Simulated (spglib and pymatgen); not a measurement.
NdSiNi in I4₁md

```cif
data_Nd4Ni4Si4
_chemical_formula_sum 'Nd4 Si4 Ni4'
_space_group_name_H-M_alt 'I41md'
_space_group_IT_number 109
_space_group_name_Hall 'I 4bw -2'
_cell_length_a 4.10870
_cell_length_b 4.10870
_cell_length_c 13.80669
_cell_angle_alpha 90.000
_cell_angle_beta 90.000
_cell_angle_gamma 90.000
loop_
_atom_site_label
_atom_site_type_symbol
_atom_site_symmetry_multiplicity
_atom_site_Wyckoff_symbol
_atom_site_fract_x
_atom_site_fract_y
_atom_site_fract_z
_atom_site_occupancy
Nd1 Nd 4 a 0.00000 0.00000 0.82956 1
Si1 Si 4 a 0.00000 0.00000 0.24899 1
Ni1 Ni 4 a 0.00000 0.00000 0.41845 1
```

Decompose the zone-centre vibrations into irreducible representations and say which are IR or Raman active.

Point group 4mm, 6 atoms in the primitive cell, 18 modes. Γ = 3A1 + 3B1 + 6E. Acoustic: A1 + E. IR active: 2A1 + 5E. Raman active: 2A1 + 3B1 + 5E. Silent: none. (Labels as in phonopy's character tables, standard setting.)

Coordinates from mp-1206381 of the Materials Project (computed, not measured). (spglib and pymatgen; tolerance 0.01 Å.)
